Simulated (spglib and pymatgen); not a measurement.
Simulated powder pattern, Fe Kα, λ = 1.93735 Å (kinematic, ideal powder, no thermal factors, no anomalous dispersion; the 14 strongest lines at most, above 1 %, up to 2θ = 90°):

| 2θ (°) | I/Imax (%) |
|---|---|
| 13.15 | 45 |
| 32.67 | 16 |
| 37.60 | 49 |
| 37.68 | 100 |
| 42.35 | 19 |
| 42.54 | 60 |
| 48.61 | 22 |
| 50.65 | 15 |
| 52.90 | 26 |
| 53.92 | 25 |
| 66.70 | 20 |
| 70.99 | 28 |
| 74.67 | 13 |
| 78.92 | 18 |

### Question
Pick the candidate that matches the pattern.
(A) LaSi2Pt, Cmcm (No. 63), a = 4.3497 Å, b = 16.9155 Å, c = 4.2733 Å, α = β = γ = 90.00°
(B) BaSi3Pt, I4mm (No. 107), a = b = 4.4356 Å, c = 10.1108 Å, α = β = γ = 90.00°
(C) CeSiPt3, P4mm (No. 99), a = b = 4.0768 Å, c = 5.4926 Å, α = β = γ = 90.00°
(D) NdSiPt3, P4mm (No. 99), a = b = 4.0976 Å, c = 5.4522 Å, α = β = γ = 90.00°

### Answer
A, LaSi2Pt, Cmcm (No. 63), a = 4.3497 Å, b = 16.9155 Å, c = 4.2733 Å, α = β = γ = 90.00°

Other candidates: CeSiPt3, DFT-relaxed, Materials Project mp-1207119; BaSi3Pt, DFT-relaxed, Materials Project mp-1069809; NdSiPt3, DFT-relaxed, Materials Project mp-1206778.

Structure: Materials Project mp-4283, relaxed with DFT. By spglib and pymatgen, symprec 0.01 Å.
